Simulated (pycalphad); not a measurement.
CALPHAD calculation (pycalphad, COST 507 light-alloy database (1999)), 1 atm. No gas phase is included, though pure Zn would boil below 1450 K. The data set is of 1999 and partly superseded. Diffusion is slow at the low end, where real alloys seldom reach equilibrium.

**Zn-12.95Al (wt.%): equilibrium cooling sequence**

```tsv
T (K)	phases above	phases below
720.2	LIQUID	FCC_A1 + LIQUID
654.0	FCC_A1 + LIQUID	FCC_A1 + HCP_ZN
```

Changes were sought between steps of 25 K, so a narrower field can be missed.

FCC_A1 is fcc; HCP_ZN is hcp (Zn).
